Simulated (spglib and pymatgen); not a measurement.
## RbGeCl3 in P2₁/m

Space group P2₁/m (No. 11); a = 5.834 Å, b = 6.988 Å, c = 7.953 Å, α = γ = 90.00°, β = 105.88°

```
atom  site  symmetry       x       y       z
----  ----  --------  ------  ------  ------
Rb      2e         m  0.3258  0.2500  0.7065
Ge      2e         m  0.0690  0.2500  0.1200
Cl      2e         m  0.6730  0.2500  0.1294
Cl      4f         1  0.1863  0.0050  0.3222
```

Question: List all atoms of the conventional cell.

Answer: 10 atoms, in fractional coordinates:

```csv
atom,x,y,z
Rb,0.3258,0.2500,0.7065
Rb,0.6742,0.7500,0.2935
Ge,0.0690,0.2500,0.1200
Ge,0.9310,0.7500,0.8800
Cl,0.3270,0.7500,0.8706
Cl,0.6730,0.2500,0.1294
Cl,0.1863,0.0050,0.3222
Cl,0.1863,0.4950,0.3222
Cl,0.8137,0.5050,0.6778
Cl,0.8137,0.9950,0.6778
```

Coordinates from mp-27369 of the Materials Project (computed, not measured). By spglib and pymatgen, symprec 0.01 Å.
